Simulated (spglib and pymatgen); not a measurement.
## InGaAs₂: one structure

```
InGaAs2
1.0
    4.22500     0.00000     0.00000
    0.00000     4.22500     0.00000
    0.00000     0.00000     5.96215
In Ga As
1 1 2
Direct
  0.00000   0.00000   0.50000
  0.50000   0.50000   0.00000
  0.50000   0.00000   0.76848
  0.00000   0.50000   0.23152
```

Give the reciprocal lattice vectors (with 2π) and the volume of the Brillouin zone.

rows in 1/Å:
```
1.4871  0.0000  0.0000
0.0000  1.4871  0.0000
0.0000  0.0000  1.0538
```

Zone volume 2.331 Å⁻³.

Reduce the Γ-centred 5×5×4 Monkhorst–Pack mesh by symmetry and time reversal: how many points are left?

18 of 100.

The structure is the DFT-relaxed one (GGA, GGA+U or r2SCAN) of Materials Project entry mp-1223781. (spglib and pymatgen; tolerance 0.01 Å.)
